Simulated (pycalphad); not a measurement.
Source of the numbers: pycalphad with the COST 507 light-alloy database (1999); pressure 1 atm. These are 1990s assessments: newer ones move some temperatures and phases. Amounts are mole fractions of atoms.

Task: Give the equilibrium state of Al-1.08Zn-9.03Sn (at.%) at 580 K.

Result: fcc, fraction 0.903, with 0.91 Zn, 0.02 Sn at.%; liquid, fraction 0.097, with 2.7 Zn, 92.6 Sn at.%.

Task: Give the equilibrium state of Al-1.08Zn-9.03Sn (at.%) at 400 K.

Result: fcc, fraction 0.909, with 1.2 Zn, <0.01 Sn at.%; bct (Sn), fraction 0.091, with 0.19 Zn, 99.59 Sn at.%.
